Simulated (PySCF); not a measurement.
Gas-phase reaction: GeH₃F + 4 GeF₃ → 5 GeF₂ + 3 HF

Computed with PySCF and rigid-rotor harmonic-oscillator thermochemistry at 1 bar. † marks an energy on the PBE0/def2-TZVP geometry and frequencies; other levels use their own. 6-31G* has spherical d functions here. Open shells (unrestricted): GeF₃ (multiplicity 2); the rest are closed-shell singlets. B3LYP is the form with VWN-RPA correlation. Ge: all electrons, no relativistic terms. GeF₃: computed as isolated molecules; such fragments, hydroxides, amides, oligomers or adducts are transient or little studied in the gas.

| level | ΔH°(298 K), kJ |
|---|---|
| B3LYP/6-31G* | -149 |
| B3LYP/def2-TZVP† | [?] |
| BLYP/def2-TZVP† | -308 |
| HF/6-31G* | 22 |
| LDA/def2-TZVP† | [?] |

### Question
What belongs in the gaps?

### Answer

- B3LYP/def2-TZVP†, ΔH°(298 K), kJ: -258
- LDA/def2-TZVP†, ΔH°(298 K), kJ: -167
